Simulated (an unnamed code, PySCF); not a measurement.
Gas-phase reaction in SMILES: ClC1(Cl)C[SiH2]C1 → [SiH3]CC=C(Cl)Cl [3,3-dichloroprop-2-enylsilane]
Geometries: B3LYP-D3(BJ)/def2-TZVP minima from the unnamed code, one conformer each, not searched for the lowest.

Property: isomerisation energy (enthalpy at 298 K, with B3LYP-D3(BJ) rigid-rotor harmonic-oscillator terms from PySCF), in eV. Correlated levels leave the core frozen unless marked. Spin-orbit coupling is left out. Non-relativistic. CBS marks a two-point X^-3 extrapolation of the correlation energy; Hartree-Fock from the larger set.

```json
[
 {"level": "BLYP/def2-TZVPD", "program": "unnamed code", "isomerisation energy (eV)": "-0.03"},
 {"level": "PBE0/STO-3G", "program": "unnamed code", "isomerisation energy (eV)": "1.13"},
 {"level": "PBE0-D4/def2-TZVPD", "program": "unnamed code + dftd4", "isomerisation energy (eV)": "0.35"},
 {"level": "HSE06-D3(BJ)/def2-TZVPD", "program": "unnamed code + dftd3", "isomerisation energy (eV)": "0.34"},
 {"level": "LC-wPBE-D3(BJ)/def2-TZVPD", "program": "unnamed code + dftd3", "isomerisation energy (eV)": "0.45"},
 {"level": "MP2/aug-cc-pV(D+d)Z", "program": "unnamed code", "isomerisation energy (eV)": "0.46"},
 {"level": "RI-MP2/aug-cc-pV(T+d)Z", "program": "unnamed code", "isomerisation energy (eV)": "0.43"}
]
```

Task: What does CCSD(T)/CBS(cc-pV(T+d)Z,cc-pV(Q+d)Z) (unnamed code) give?

Result: 0.32 eV, so RI-MP2/aug-cc-pV(T+d)Z differs from it by 0.11 eV.
